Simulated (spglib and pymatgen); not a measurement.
Space group I4/mmm (No. 139); a = b = 4.4442 Å, c = 31.1285 Å, α = β = γ = 90.00°

```csv
atom,site,symmetry,x,y,z
K,4e,4mm,0.0000,0.0000,0.4027
K,4e,4mm,0.0000,0.0000,0.1982
Na,2a,4/mmm,0.0000,0.0000,0.0000
Cl,4e,4mm,0.0000,0.0000,0.0937
Cl,2b,4/mmm,0.0000,0.0000,0.5000
Cl,4e,4mm,0.0000,0.0000,0.3004
```

Task: List the spots of the zero-order Laue zone for the beam along [210].

Result: one of each Friedel pair, out to 0.71 1/Å (kinematic intensities, thin crystal, no double diffraction; above 0.5 % of the strongest):

| hkl | g (1/Å) | d (Å) | I (%) |
|---|---|---|---|
| 006 | 0.193 | 5.188 | 1.0 |
| 008 | 0.257 | 3.891 | 3.4 |
| 0 0 10 | 0.321 | 3.113 | 100 |
| 0 0 12 | 0.385 | 2.594 | 0.7 |
| 0 0 18 | 0.578 | 1.729 | 3.0 |
| 0 0 20 | 0.642 | 1.556 | 24 |
| 0 0 22 | 0.707 | 1.415 | 0.8 |

Coordinates from mp-1223813 of the Materials Project (computed, not measured). (spglib and pymatgen; tolerance 0.01 Å.)
